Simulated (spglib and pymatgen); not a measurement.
KAuCl4 in Pc

Space group Pc (No. 7); a = 9.1004 Å, b = 6.5869 Å, c = 12.5133 Å, α = γ = 90.00°, β = 96.57°

| atom | site | symmetry | x | y | z |
|---|---|---|---|---|---|
| K | 2a | 1 | 0.2291 | 0.3014 | 0.1867 |
| K | 2a | 1 | 0.7992 | 0.1999 | 0.8192 |
| Au | 2a | 1 | 0.5119 | 0.2490 | 0.5063 |
| Au | 2a | 1 | 0.0127 | 0.2474 | 0.5015 |
| Cl | 2a | 1 | 0.3484 | 0.4996 | 0.4366 |
| Cl | 2a | 1 | 0.6746 | 0.0023 | 0.0761 |
| Cl | 2a | 1 | 0.5072 | 0.1014 | 0.3375 |
| Cl | 2a | 1 | 0.5172 | 0.6029 | 0.1752 |
| Cl | 2a | 1 | 0.8923 | 0.4609 | 0.0488 |
| Cl | 2a | 1 | 0.1326 | 0.0451 | 0.9544 |
| Cl | 2a | 1 | 0.1039 | 0.1972 | 0.6808 |
| Cl | 2a | 1 | 0.9217 | 0.2977 | 0.3220 |

Task: Decompose the zone-centre vibrations into irreducible representations and say which are IR or Raman active.

Result: Point group m, 24 atoms in the primitive cell, 72 modes. Γ = 36A' + 36A''. Acoustic: 2A' + A''. IR active: 34A' + 35A''. Raman active: 34A' + 35A''. Silent: none. (Labels as in phonopy's character tables, standard setting.)

Structure: Materials Project mp-27181, relaxed with DFT. By spglib and pymatgen, symprec 0.01 Å.
